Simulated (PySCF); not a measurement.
Gas-phase reaction: SnI4 + SnCl4 → 2 SnI2 + 4 Cl

Energies from PySCF, thermal terms from the rigid-rotor harmonic-oscillator model, ideal gas at 1 bar. † marks an energy on the PBE0/def2-TZVP geometry and frequencies; other levels use their own. CCSD(T) freezes the core. Open shells (unrestricted): Cl (multiplicity 2); the rest are closed-shell singlets. Spin-orbit splitting is ignored; it lowers the true energy and changes the entropy of Cl. B3LYP is the form with VWN-RPA correlation. I, Sn: scalar-relativistic def2 core potential, no spin-orbit coupling. CCSD(T) isn't extrapolated to the basis-set limit.

```tsv
level	ΔH°(298 K), kJ
B3LYP/def2-TZVP†	?
CCSD(T)/def2-SVP†	969
M06-2X/def2-TZVP†	1120
PBE0/def2-TZVP	1062
ωB97M-V/def2-TZVP†	?
```

Q: What belongs in the gaps?

A: 
- B3LYP/def2-TZVP†, ΔH°(298 K), kJ: 962
- ωB97M-V/def2-TZVP†, ΔH°(298 K), kJ: 1106
